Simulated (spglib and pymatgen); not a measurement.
A powder of Cs₂NaCeF₆ is cubic.

Simulated powder pattern, Cu Kα, λ = 1.54184 Å (kinematic, ideal powder, no thermal factors, no anomalous dispersion; the 18 strongest lines at most, above 1 %, up to 2θ = 90°):

```tsv
2θ (°)	I/Imax (%)
16.36	20
18.92	2.6
26.88	100
31.63	11
33.07	13
38.38	39
41.97	4.8
47.47	42
50.55	4.3
55.39	25
58.17	4.2
62.62	19
66.05	4.0
69.40	8.0
75.89	22
78.27	2.6
82.19	3.7
88.41	12
```

Problem. What lattice and cell parameters give these lines?

Solution. With 1/d² = (h² + k² + l²)/a², the values of sin²θ stand in the ratios 3 : 4 : 8 : 11 : 12 : 16 : 19 : 24 : 27 : 32 : 35 : 40 : 44 : 48 : 56 : 59 : 64 : 72. Centring F, a = b = c = 9.382 Å, α = β = γ = 90.00°. Lines: 16.36° (111), 18.92° (200), 26.88° (220), 31.63° (311), 33.07° (222), 38.38° (400), 41.97° (331), 47.47° (422), 50.55° (511)+(333), 55.39° (440), 58.17° (531), 62.62° (620), 66.05° (622), 69.40° (444), 75.89° (642), 78.27° (731)+(553), 82.19° (800), 88.41° (822)+(660). The structure behind the pattern has space group Fm-3m (No. 225); the lines alone need not fix it.

Structure: Materials Project mp-1110982, relaxed with DFT. By spglib and pymatgen, symprec 0.01 Å.
